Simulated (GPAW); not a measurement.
# Screening of a field by Mg/Ag(110)

Aim: the dipole that a field along the normal induces in Mg/Ag(110).

Program: GPAW 26.7.0. Level of theory: GPAW, PAW setups; slab in vacuum, relaxation, in the first sound run; inputs show where later runs differ. Results are calculated unless marked as measured.

Most raw output is cut from this account.

### Step 1. Starting point

The cell holds 6 atoms: 5 Ag and 1 Mg. Cell: a = 4.090 Å, b = 2.892 Å, c = 25.441 Å, α = 90.0°, β = 90.0°, γ = 90.0°. Vacuum lies along c.

Structure file:

```cif
data_structure
_symmetry_space_group_name_H-M 'P 1'
_symmetry_Int_Tables_number 1
_cell_length_a 4.0900
_cell_length_b 2.8921
_cell_length_c 25.4409
_cell_angle_alpha 90.000
_cell_angle_beta 90.000
_cell_angle_gamma 90.000
_cell_volume 300.93
loop_
_atom_site_label
_atom_site_type_symbol
_atom_site_fract_x
_atom_site_fract_y
_atom_site_fract_z
_atom_site_occupancy
Ag1 Ag 0.00000 0.00000 0.35376 1
Ag2 Ag 0.50000 0.50000 0.41060 1
Ag3 Ag 0.00000 0.00000 0.46744 1
Ag4 Ag 0.50000 0.50000 0.52428 1
Ag5 Ag 0.00000 0.00000 0.58112 1
Mg6 Mg 0.50000 0.50000 0.64624 1
```

### Step 2. Relaxing the atoms

The atoms are relaxed first, since the surface dipole, and with it the work function, follows the positions of the outer layers. The lowest 3 atoms are held at bulk positions and keep their forces.

run.py reads:

```python
import json
import numpy as np
from ase import Atoms
from ase.constraints import FixAtoms
from ase.optimize import BFGS
from gpaw import GPAW, PW

slab = Atoms(
    ['Ag', 'Ag', 'Ag', 'Ag', 'Ag', 'Mg'],
    positions=[
        [0.00000, 0.00000, 9.00000],
        [2.04500, 1.44603, 10.44603],
        [0.00000, 0.00000, 11.89207],
        [2.04500, 1.44603, 13.33810],
        [0.00000, 0.00000, 14.78413],
        [2.04500, 1.44603, 16.44093]],
    cell=[[4.09, 0.0, 0.0], [0.0, 2.89207, 0.0], [0.0, 0.0, 25.44093]],
    pbc=[True, True, False])

slab.calc = GPAW(mode=PW(400), xc='PBE', kpts={'size': (8, 11, 1), 'gamma': True},
                 occupations={'name': 'fermi-dirac', 'width': 0.1}, nbands='200%',
                 convergence={'density': 1e-05}, maxiter=200,
                 poissonsolver={'dipolelayer': 'xy'},
                 symmetry={'tolerance': 1e-3, 'extra_ids': [1, 1, 1, 0, 0, 0]}, txt='slab.txt')
result = {}
slab.set_constraint(FixAtoms([0, 1, 2]))
path = []
opt = BFGS(slab, maxstep=0.2)
opt.attach(lambda: path.append((slab.get_potential_energy(), slab.positions.tolist(), slab.get_forces().tolist())))
result['relaxed'] = bool(opt.run(fmax=0.03, steps=40))
result['path'] = path
energy = slab.get_potential_energy()
fermi = slab.calc.get_fermi_level()
v = slab.calc.get_electrostatic_potential().mean((0, 1)) - fermi
n = slab.calc.get_pseudo_density().mean((0, 1))
L = slab.cell[2, 2]
z = np.arange(len(v)) * L / len(v)
low, high = slab.positions[:, 2].min(), slab.positions[:, 2].max()
below, above = np.interp([low - 6.8, high + 6.8], z, v)
slopes = [np.interp(x, z, np.gradient(v, z)) for x in (low - 6.8, high + 6.8)]
eps = np.array([[slab.calc.get_eigenvalues(k, s) for k in range(len(slab.calc.get_ibz_k_points()))]
                for s in range(slab.calc.get_number_of_spins())]) - fermi
top, bottom = eps[eps < 0].max(), eps[eps > 0].min()
dipole = slab.get_dipole_moment()[2]
print(f'energy {energy:.4f} eV, Fermi level {fermi:.4f} eV, dipole {dipole:.5f} e A')
print(f'potential 6.8 A off the faces, from the Fermi level: lower {below:.4f} eV, upper {above:.4f} eV')
print(f'slope of the potential there: lower {slopes[0]:.5f}, upper {slopes[1]:.5f} eV/A')
print(f'nearest levels on the mesh: {top:.4f} and {bottom:.4f} eV')
print('magnetic moment', round(slab.get_magnetic_moment(), 3))
result.update(energy=energy, fermi=fermi, dipole=dipole, below=below, above=above, slopes=slopes, edges=[top, bottom],
              z=z.tolist(), v=v.tolist(), n=n.tolist(), positions=slab.positions.tolist(),
              forces=slab.get_forces(apply_constraint=False).tolist(), moments=slab.get_magnetic_moments().tolist())
json.dump(result, open('result.json', 'w'))
```

Command:

```bash
$ OMP_NUM_THREADS=1 OPENBLAS_NUM_THREADS=1 python run.py
```

Elapsed: 27 min, on 1 thread of Arm Neoverse V2, shared host; peak memory 0.49 GiB.

Relaxation path:

```tsv
step	energy less that of the first step (eV)	largest force (eV/Å)
1	0.0000	0.6212
2	-0.0075	0.5920
3	-0.0877	0.0607
4	-0.0878	0.0570
5	-0.0879	0.0468
6	-0.0880	0.0184
```

The atoms that moved most (Å):

```tsv
atom	dx	dy	dz	length
Ag5	0.000	0.000	0.196	0.196
Mg6	0.000	0.000	-0.126	0.126
Ag4	0.000	0.000	0.045	0.045
```

Final coordinates:

```xyz
6
Lattice="4.0900 0.0000 0.0000 0.0000 2.8921 0.0000 0.0000 0.0000 25.4409" Properties=species:S:1:pos:R:3
Ag    0.0000    0.0000    9.0000
Ag    2.0450    1.4460   10.4460
Ag    0.0000    0.0000   11.8921
Ag    2.0450    1.4460   13.3828
Ag    0.0000    0.0000   14.9797
Mg    2.0450    1.4460   16.3153
```

This step gave:

```
dipole along the normal                    : 0.05045 e·Å
levels nearest the Fermi level on the mesh : -0.009614, 0.002692 eV from the Fermi level
upper work function                        : 3.473 eV
lower work function                        : 4.241 eV
```

The electrostatic potential energy of an electron (without an applied field's), less the Fermi level, planar mean oscillates, so the rows of the table below give means over windows of 1.54 Å about each position, cut where the curve ends. Its maxima inside the range that stand out by 2 % of the span (Å: eV): 1.8: 4.24, 9.8: -4.55, 11.1: -4.74, 12.6: -4.21, 14.2: -3.16, 15.8: -5.18. Its minima: 9.0: -11.4, 10.5: -11.8, 11.9: -11.9, 13.4: -11.8, 15.1: -12.4, 16.3: -7.05.

Electrostatic potential energy of an electron (without an applied field's), less the Fermi level, planar mean against z; means over each step:

```tsv
z (Å)	electrostatic potential energy of an electron (without an applied field's), less the Fermi level, planar mean (eV)
0.77	4.19
2.31	4.24
3.85	4.24
5.39	4.24
6.93	3.99
8.47	-3.96
10.01	-8.15
11.55	-8.17
13.09	-7.79
14.63	-7.76
16.17	-5.56
17.71	1.83
19.25	3.40
20.79	3.47
22.33	3.47
23.87	3.47
```

The pseudo valence density, planar mean oscillates, so the rows of the table below give means over windows of 1 Å about each position, cut where the curve ends. Its maxima inside the range that stand out by 2 % of the span (Å: e/Å³): 8.9: 1.53, 10.4: 1.60, 11.9: 1.63, 13.4: 1.61, 15.1: 1.58, 16.3: 1.21. Its minima: 9.8: 0.493, 11.2: 0.504, 12.7: 0.473, 14.2: 0.389, 15.7: 0.369.

The pseudo valence density, planar mean by z; means over each step:

```tsv
z (Å)	pseudo valence density, planar mean (e/Å³)
5	5.6e-5
6	6.5e-4
7	0.00800
8	0.161
9	1.14
10	0.931
11	0.856
12	1.15
13	0.958
14	0.716
15	1.15
16	0.721
17	0.226
18	0.0165
19	0.00247
20	2.9e-4
21	3.5e-5
```

The relaxation lowered the energy of the cell by 0.0880 eV (energies extrapolated to zero smearing; the optimiser's log prints free energies). The largest force left on a free atom is 0.018 eV/Å.

### Step 3. Plane waves, PBE

With the geometry fixed, the planar mean of the potential gives the vacuum level on each side.

This step: GPAW, PAW setups; slab in vacuum (GPAW 26.7.0).

run.py, as its differences from that of step 2:

```diff
@@ -3,4 +3,2 @@
 from ase import Atoms
-from ase.constraints import FixAtoms
-from ase.optimize import BFGS
 from gpaw import GPAW, PW
@@ -13,5 +11,5 @@
         [0.00000, 0.00000, 11.89207],
-        [2.04500, 1.44603, 13.33810],
-        [0.00000, 0.00000, 14.78413],
-        [2.04500, 1.44603, 16.44093]],
+        [2.04500, 1.44603, 13.38281],
+        [0.00000, 0.00000, 14.97973],
+        [2.04500, 1.44603, 16.31533]],
     cell=[[4.09, 0.0, 0.0], [0.0, 2.89207, 0.0], [0.0, 0.0, 25.44093]],
@@ -23,10 +21,4 @@
                  poissonsolver={'dipolelayer': 'xy'},
-                 symmetry={'tolerance': 1e-3, 'extra_ids': [1, 1, 1, 0, 0, 0]}, txt='slab.txt')
+                 symmetry={'tolerance': 1e-3}, txt='slab.txt')
 result = {}
-slab.set_constraint(FixAtoms([0, 1, 2]))
-path = []
-opt = BFGS(slab, maxstep=0.2)
-opt.attach(lambda: path.append((slab.get_potential_energy(), slab.positions.tolist(), slab.get_forces().tolist())))
-result['relaxed'] = bool(opt.run(fmax=0.03, steps=40))
-result['path'] = path
 energy = slab.get_potential_energy()
```

The job ended after 8.8 min (1 thread; peak memory 0.49 GiB).

Numbers from this step:

* dipole along the normal: 0.05033 e·Å
* levels nearest the Fermi level on the mesh: -0.009616, 0.002687 eV from the Fermi level
* upper work function: 3.472 eV

The electrostatic potential energy of an electron (without an applied field's), less the Fermi level, planar mean oscillates, so the rows of the table below give means over windows of 1.54 Å about each position, cut where the curve ends. Its maxima inside the range that stand out by 2 % of the span (Å: eV): 1.8: 4.24, 9.8: -4.55, 11.1: -4.74, 12.6: -4.20, 14.2: -3.16, 15.8: -5.18. Its minima: 9.0: -11.4, 10.5: -11.8, 11.9: -11.9, 13.4: -11.8, 15.1: -12.4, 16.3: -7.05.

The electrostatic potential energy of an electron (without an applied field's), less the Fermi level, planar mean by z; means over each step:

(Unchanged from step 2.)

The pseudo valence density, planar mean oscillates, so the rows of the table below give means over windows of 0.5 Å about each position, cut where the curve ends. Its maxima inside the range that stand out by 2 % of the span (Å: e/Å³): 8.90: 1.53, 10.39: 1.60, 11.87: 1.63, 13.36: 1.61, 15.05: 1.58, 16.32: 1.21. Its minima: 9.75: 0.493, 11.24: 0.504, 12.72: 0.473, 14.20: 0.389, 15.69: 0.369.

The pseudo valence density, planar mean by z; means over each step:

```tsv
z (Å)	pseudo valence density, planar mean (e/Å³)
5.5	1.6e-4
6.0	5.5e-4
6.5	0.00180
7.0	0.00646
7.5	0.0252
8.0	0.114
8.5	0.624
9.0	1.37
9.5	0.763
10.0	0.846
10.5	1.39
11.0	0.700
11.5	0.933
12.0	1.35
12.5	0.622
13.0	0.933
13.5	1.33
14.0	0.560
14.5	0.751
15.0	1.39
15.5	0.655
16.0	0.700
16.5	0.817
17.0	0.124
17.5	0.0346
18.0	0.0154
18.5	0.00589
19.0	0.00219
19.5	7.6e-4
20.0	2.6e-4
20.5	9.0e-5
```

Force by atom:

```tsv
atom	x (eV/Å)	y (eV/Å)	z (eV/Å)	size
Ag1	0.000	0.000	0.052	0.052
Ag2	0.000	0.000	-0.299	0.299
Ag3	0.000	0.000	0.242	0.242
Ag4	0.000	0.000	0.018	0.018
Ag5	0.000	0.000	0.005	0.005
Mg6	0.000	0.000	-0.018	0.018
```

The potential is flat to 1.0e-4 eV/Å where it is read, so the vacuum is wide enough.

### Step 4. Field on

A uniform field along the normal polarises the slab; the atoms stay fixed, so this is the electronic response alone.

run.py, as its differences from that of step 3:

```diff
@@ -4,2 +4,3 @@
 from gpaw import GPAW, PW
+from gpaw.external import ConstantElectricField
 
@@ -21,2 +22,3 @@
                  poissonsolver={'dipolelayer': 'xy'},
+                 external=ConstantElectricField(-0.2, [0, 0, 1]),
                  symmetry={'tolerance': 1e-3}, txt='slab.txt')
```

Elapsed: 8.2 min, on 1 thread; peak memory 0.67 GiB.

Numbers from this step:

| Property | Result |
| --- | --- |
| dipole along the normal | -0.08979 e·Å |
| levels nearest the Fermi level on the mesh | -0.01365, 0.003698 eV from the Fermi level |
| potential below the slab, the applied field's own ramp left out | 3.214 eV from the Fermi level |
| potential above the slab, the applied field's own ramp left out | 4.588 eV from the Fermi level |

The electrostatic potential energy of an electron (without an applied field's), less the Fermi level, planar mean oscillates, so the rows of the table below give means over windows of 1.54 Å about each position, cut where the curve ends. Its maxima inside the range that stand out by 2 % of the span (Å: eV): 9.8: -5.14, 11.1: -5.06, 12.6: -4.23, 14.2: -2.86, 15.8: -4.56, 24.5: 4.59. Its minima: 9.0: -12.1, 10.5: -12.2, 11.9: -12.0, 13.4: -11.6, 14.9: -12.0, 16.3: -6.33.

Electrostatic potential energy of an electron (without an applied field's), less the Fermi level, planar mean against z; means over each step:

z (Å), electrostatic potential energy of an electron (without an applied field's), less the Fermi level, planar mean (eV) and a bar from the least value:
```
     0.77        3.3 ###########################
     2.31        3.2 ###########################
     3.85        3.2 ###########################
     5.39        3.2 ###########################
     6.93        3.0 ##########################
     8.47       -4.8 #########
    10.01       -8.7 
    11.55       -8.4 #
    13.09       -7.7 ##
    14.63       -7.4 ###
    16.17       -4.9 #########
    17.71        2.8 ##########################
    19.25        4.5 ##############################
    20.79        4.6 ##############################
    22.33        4.6 ##############################
    23.87        4.6 ##############################
```

Force by atom:

```tsv
atom	x (eV/Å)	y (eV/Å)	z (eV/Å)	size
Ag1	0.000	0.000	0.049	0.049
Ag2	0.000	0.000	-0.293	0.293
Ag3	0.000	0.000	0.234	0.234
Ag4	0.000	0.000	0.023	0.023
Ag5	0.000	0.000	-0.001	0.001
Mg6	0.000	0.000	-0.011	0.011
```

The dipole is now -0.0898 e Å, against 0.050 in the run without a field.

### Step 5. In a field

run.py, as its differences from that of step 4:

```diff
@@ -22,3 +22,3 @@
                  poissonsolver={'dipolelayer': 'xy'},
-                 external=ConstantElectricField(-0.2, [0, 0, 1]),
+                 external=ConstantElectricField(-0.1, [0, 0, 1]),
                  symmetry={'tolerance': 1e-3}, txt='slab.txt')
```

Wall time 7.4 min (1 thread); peak memory 0.67 GiB.

Numbers from this step:

| Item | Value |
| --- | --- |
| dipole along the normal | -0.01955 e·Å |
| levels nearest the Fermi level on the mesh | -0.01168, 0.003272 eV from the Fermi level |
| potential below the slab, the applied field's own ramp left out | 3.728 eV from the Fermi level |
| potential above the slab, the applied field's own ramp left out | 4.027 eV from the Fermi level |

The electrostatic potential energy of an electron (without an applied field's), less the Fermi level, planar mean oscillates, so the rows of the table below give means over windows of 1.54 Å about each position, cut where the curve ends. Its maxima inside the range that stand out by 2 % of the span (Å: eV): 9.8: -4.84, 11.1: -4.90, 12.6: -4.22, 14.2: -3.01, 15.8: -4.87. Its minima: 9.0: -11.8, 10.5: -12.0, 11.9: -12.0, 13.4: -11.7, 15.1: -12.2, 16.3: -6.69.

Table of electrostatic potential energy of an electron (without an applied field's), less the Fermi level, planar mean by z; means over each step:

z (Å), electrostatic potential energy of an electron (without an applied field's), less the Fermi level, planar mean (eV) and a bar from the least value:
```
     0.77        3.7 #############################
     2.31        3.7 #############################
     3.85        3.7 #############################
     5.39        3.7 #############################
     6.93        3.5 #############################
     8.47       -4.4 ##########
    10.01       -8.4 
    11.55       -8.3 
    13.09       -7.8 ##
    14.63       -7.6 ##
    16.17       -5.2 ########
    17.71        2.3 ##########################
    19.25        3.9 ##############################
    20.79        4.0 ##############################
    22.33        4.0 ##############################
    23.87        4.0 ##############################
```

Force by atom:

```tsv
atom	x (eV/Å)	y (eV/Å)	z (eV/Å)	size
Ag1	0.000	0.000	0.047	0.047
Ag2	0.000	0.000	-0.298	0.298
Ag3	0.000	0.000	0.236	0.236
Ag4	0.000	0.000	0.019	0.019
Ag5	0.000	0.000	0.001	0.001
Mg6	0.000	0.000	-0.015	0.015
```

The dipole is now -0.0195 e Å, against 0.050 in the run without a field.

### Step 6. Field on

run.py, as its differences from that of step 5:

```diff
@@ -22,3 +22,3 @@
                  poissonsolver={'dipolelayer': 'xy'},
-                 external=ConstantElectricField(-0.1, [0, 0, 1]),
+                 external=ConstantElectricField(-0.05, [0, 0, 1]),
                  symmetry={'tolerance': 1e-3}, txt='slab.txt')
```

It took 7.8 min on 1 thread; peak memory 0.67 GiB.

### Step 7. Field on

run.py, as its differences from that of step 6:

```diff
@@ -22,3 +22,3 @@
                  poissonsolver={'dipolelayer': 'xy'},
-                 external=ConstantElectricField(-0.05, [0, 0, 1]),
+                 external=ConstantElectricField(0.05, [0, 0, 1]),
                  symmetry={'tolerance': 1e-3}, txt='slab.txt')
```

Run time: 9.2 min. Hardware: 1 thread; peak memory 0.67 GiB.

The electrostatic potential energy of an electron (without an applied field's), less the Fermi level, planar mean oscillates, so the rows of the table below give means over windows of 0.5 Å about each position, cut where the curve ends. Its maxima inside the range that stand out by 2 % of the span (Å: eV): 1.80: 4.50, 9.75: -4.40, 11.13: -4.67, 12.61: -4.20, 14.20: -3.23, 15.79: -5.33. Its minima: 9.01: -11.2, 10.49: -11.7, 11.87: -11.8, 13.36: -11.8, 15.05: -12.6, 16.32: -7.23.

The electrostatic potential energy of an electron (without an applied field's), less the Fermi level, planar mean by z; means over each step:

```tsv
z (Å)	electrostatic potential energy of an electron (without an applied field's), less the Fermi level, planar mean (eV)
0.0	4.09
0.5	4.46
1.0	4.50
1.5	4.50
2.0	4.50
2.5	4.50
3.0	4.50
3.5	4.50
4.0	4.50
4.5	4.50
5.0	4.50
5.5	4.49
6.0	4.48
6.5	4.44
7.0	4.31
7.5	3.85
8.0	2.12
8.5	-3.92
9.0	-10.3
9.5	-6.21
10.0	-6.94
10.5	-10.8
11.0	-6.05
11.5	-7.76
12.0	-10.7
12.5	-5.38
13.0	-7.72
13.5	-10.5
14.0	-4.65
14.5	-6.38
15.0	-11.8
15.5	-7.43
16.0	-6.18
16.5	-5.92
17.0	-1.34
17.5	1.38
18.0	2.52
18.5	2.96
19.0	3.12
19.5	3.17
20.0	3.19
20.5	3.19
21.0	3.20
21.5	3.20
22.0	3.20
22.5	3.20
23.0	3.20
23.5	3.20
24.0	3.20
24.5	3.20
25.0	3.26
```

### Step 8. Field on

run.py, as its differences from that of step 7:

```diff
@@ -22,3 +22,3 @@
                  poissonsolver={'dipolelayer': 'xy'},
-                 external=ConstantElectricField(0.05, [0, 0, 1]),
+                 external=ConstantElectricField(0.1, [0, 0, 1]),
                  symmetry={'tolerance': 1e-3}, txt='slab.txt')
```

The job ended after 11 min (1 thread; peak memory 0.67 GiB).

The dipole is now 0.120 e Å, against 0.050 in the run without a field.

### Step 9. In a field

run.py, as its differences from that of step 8:

```diff
@@ -22,3 +22,3 @@
                  poissonsolver={'dipolelayer': 'xy'},
-                 external=ConstantElectricField(0.1, [0, 0, 1]),
+                 external=ConstantElectricField(0.2, [0, 0, 1]),
                  symmetry={'tolerance': 1e-3}, txt='slab.txt')
```

Wall time 10 min (1 thread); peak memory 0.67 GiB.

The dipole is now 0.190 e Å, against 0.050 in the run without a field.

(Continued in part 2 of 2.)

[Logs are printed without paths, hosts, clocks, repeated set-up lines and the standing remarks that a program may print on its own settings, such as how far it seeks lower states.]

[Hosts, paths, dates, database ids (printed as entryN), source tags and the programs' standing remarks are cut or masked in the printed files.]
